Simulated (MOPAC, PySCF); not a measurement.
Isomers of C3H6O: 1 is CC(C)=O, 2 is OCC=C; one conformer of each (the lowest of an xTB search), B3LYP-D3(BJ)/def2-TZVP minima.
Isomer 1 (charge 0, multiplicity 1):
```xyz
10

C     -1.268    -0.153     0.215
C     -0.012     0.637    -0.083
C      1.274    -0.154    -0.176
O     -0.036     1.836    -0.238
H     -1.433    -0.904    -0.562
H     -1.159    -0.692     1.159
H     -2.125     0.514     0.269
H      1.464    -0.673     0.767
H      1.190    -0.922    -0.949
H      2.105     0.510    -0.404
```
Isomer 2 (charge 0, multiplicity 1):
```xyz
10

C      1.4414    -0.0089    -0.2283
C      0.3072    -0.6891    -0.1328
C     -1.0135    -0.1201     0.2929
O     -1.0214     1.2820     0.4890
H      1.4950     1.0415     0.0290
H      2.3575    -0.4851    -0.5510
H      0.2883    -1.7475    -0.3796
H     -1.7828    -0.4206    -0.4328
H     -1.3087    -0.5564     1.2517
H     -0.7630     1.7043    -0.3382
```

No zero-point or thermal terms.

Rows in 6-31G*, STO-3G carry no dispersion term and start afresh at each structure (6-31G* with six Cartesian d functions). The state that PM7 reach isn't checked; PM7 holds dispersion and hydrogen-bond terms.

Run with MOPAC for PM7 (differences of heats of formation); PySCF for 6-31G* rows, STO-3G rows. Each number belongs to the level named beside it.

**Question.** One of these levels gives 28.13 kcal/mol for the electronic energy of isomer 2 less that of isomer 1. Which?
A. B3LYP/6-31G*
B. HF/STO-3G
C. PM7

**Answer.** A, B3LYP/6-31G*. The others give 22.69 (PM7), 32.15 (HF/STO-3G)
